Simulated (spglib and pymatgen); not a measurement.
Simulated powder pattern, Cu Kα, λ = 1.54184 Å (kinematic, ideal powder, no thermal factors, no anomalous dispersion; the 14 strongest lines at most, above 1 %, up to 2θ = 90°):

```tsv
2θ (°)	I/Imax (%)
8.23	11
25.55	13
33.35	23
33.36	16
33.88	100
36.94	11
37.90	23
43.34	12
44.21	18
44.59	24
45.45	22
64.60	11
65.57	15
75.26	9.7
```

**Question.** Which structure gives this pattern?
A) Ho2CoGe6, Amm2 (No. 38), a = 4.0639 Å, b = 3.9911 Å, c = 21.4873 Å, α = β = γ = 90.00°
B) HoCoRu, Imma (No. 74), a = 5.0412 Å, b = 5.0619 Å, c = 7.7486 Å, α = β = γ = 90.00°
C) HoZrCo4, F-43m (No. 216), a = b = c = 7.0179 Å, α = β = γ = 90.00°
D) HoCoNi, Imma (No. 74), a = 4.8209 Å, b = 5.0647 Å, c = 7.3290 Å, α = β = γ = 90.00°

**Answer.** A, Ho2CoGe6, Amm2 (No. 38), a = 4.0639 Å, b = 3.9911 Å, c = 21.4873 Å, α = β = γ = 90.00°

Other candidates: HoCoNi, DFT-relaxed, Materials Project mp-1223910; HoCoRu, DFT-relaxed, Materials Project mp-1223854; HoZrCo4, DFT-relaxed, Materials Project mp-1223821.

The structure is the DFT-relaxed one (GGA, GGA+U or r2SCAN) of Materials Project entry mp-1205809. By spglib and pymatgen, symprec 0.01 Å.
